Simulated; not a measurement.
Species: GeSi, charge 0, triplet. GeSi (SMILES [Si]=[Ge], triplet).
B3LYP-D3(BJ)/def2-TZVP minimum from the program:
```
Si
Ge 1 2.3372
```
Charge 0, spin multiplicity 3.

Total energies in hartree. Open shells are spin-unrestricted; no spin-orbit coupling. Cores are frozen in correlated methods (noble-gas shells, and filled d and f shells in the p block). No relativity.

```csv
species,HF/def2-TZVPP,CCSD(T)/def2-TZVPP,HF/def2-QZVPP,CCSD(T)/def2-QZVPP,CCSDT(Q)/def2-QZVPP
"1: GeSi (SMILES [Ge]=[Si], triplet)",-2364.22889,-2364.42028,-2364.27868,-2364.47922,-2364.48171
2: Si (triplet),-288.85084,-288.92770,-288.85873,-288.93839,-288.93918
3: Ge (triplet),-2075.32100,-2075.38759,-2075.36298,-2075.43218,-2075.43271
```

Q: Work out the atomisation energy (electronic, to ground-state atoms) in kJ/mol: take Hartree-Fock from def2-QZVPP, extrapolate the CCSD(T) correlation energy as X^-3 (X = 3, 4), and add CCSDT(Q) - CCSD(T) in def2-QZVPP. 1 hartree = 2625.5 kJ/mol.

A: 
Species 1: correlation (64·(-0.20054) - 27·(-0.19139))/37 = -0.20722; step -0.00249; E1 = -2364.27868 + (-0.20722) + (-0.00249) = -2364.48839
Species 2: correlation (64·(-0.07966) - 27·(-0.07686))/37 = -0.08170; step -0.00079; E2 = -288.85873 + (-0.08170) + (-0.00079) = -288.94122
Species 3: correlation (64·(-0.06920) - 27·(-0.06659))/37 = -0.07110; step -0.00053; E3 = -2075.36298 + (-0.07110) + (-0.00053) = -2075.43461
-1·E1 +1·E2 +1·E3 = 0.11256 hartree = 295.5 kJ/mol.
